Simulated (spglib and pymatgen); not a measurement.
# YbAgGe: one structure

This cell was written in a non-standard basis with a shifted origin.

```xyz
9
Lattice="-1.7166 -0.7914 8.1315 3.1044 -7.3538 -9.3244 2.7718 3.0842 -1.5095" Properties=species:S:1:pos:R:3 pbc="T T T"
Ag     0.7578    -0.7795     2.6931
Ag     3.3909    -5.7247    -2.5758
Ag     2.6351    -3.9344    -0.3057
Ge     4.3296    -1.9238    -5.9869
Ge     3.9785    -5.9172    -8.3403
Ge     3.2948     0.5274    -2.8788
Yb     2.6469    -0.7204    -0.1677
Yb     4.4282    -4.9401    -5.5180
Yb     2.8111    -2.4446    -3.3889
```

**Question.** Determine the space group and list the independent atoms.

**Answer.** Hexagonal, point group -6m2, Pearson symbol hP9; the primitive cell holds 9 atoms. Sites, in one of the equivalent choices of origin:

Space group P-62m (No. 189); a = b = 7.0866 Å, c = 4.4129 Å, α = β = 90.00°, γ = 120.00°

```csv
atom,site,symmetry,x,y,z
Yb,3f,m2m,0.0000,0.5738,0.0000
Ag,3g,m2m,0.7565,0.7565,0.5000
Ge,1a,-62m,0.0000,0.0000,0.0000
Ge,2d,-6..,0.3333,0.6667,0.5000
```

Coordinates from mp-9776 of the Materials Project (computed, not measured). (spglib and pymatgen; tolerance 0.01 Å.)
